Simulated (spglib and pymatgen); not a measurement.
**K$_{3}$Na(FeO$_{4}$)$_{2}$ in P-3m1**

Space group P-3m1 (No. 164); a = b = 5.9062 Å, c = 7.6584 Å, α = β = 90.00°, γ = 120.00°

```json
[
 {"atom": "K", "site": "1a", "symmetry": "-3m.", "x": "0.0000", "y": "0.0000", "z": "0.0000"},
 {"atom": "K", "site": "2d", "symmetry": "3m.", "x": "0.3333", "y": "0.6667", "z": "0.3348"},
 {"atom": "Na", "site": "1b", "symmetry": "-3m.", "x": "0.0000", "y": "0.0000", "z": "0.5000"},
 {"atom": "Fe", "site": "2d", "symmetry": "3m.", "x": "0.6667", "y": "0.3333", "z": "0.2258"},
 {"atom": "O", "site": "2d", "symmetry": "3m.", "x": "0.6667", "y": "0.3333", "z": "0.0122"},
 {"atom": "O", "site": "6i", "symmetry": ".m.", "x": "0.3622", "y": "0.1811", "z": "0.3044"}
]
```

Problem. Expand the sites to the full conventional cell.

Solution. 14 atoms, in fractional coordinates:

```
atom       x       y       z
----  ------  ------  ------
K     0.0000  0.0000  0.0000
K     0.3333  0.6667  0.3348
K     0.6667  0.3333  0.6652
Na    0.0000  0.0000  0.5000
Fe    0.3333  0.6667  0.7742
Fe    0.6667  0.3333  0.2258
O     0.3333  0.6667  0.9878
O     0.6667  0.3333  0.0122
O     0.1811  0.3622  0.6956
O     0.1811  0.8189  0.6956
O     0.3622  0.1811  0.3044
O     0.6378  0.8189  0.6956
O     0.8189  0.1811  0.3044
O     0.8189  0.6378  0.3044
```

Structure: Materials Project mp-18730, relaxed with DFT. Worked out with spglib and pymatgen to 0.01 Å.
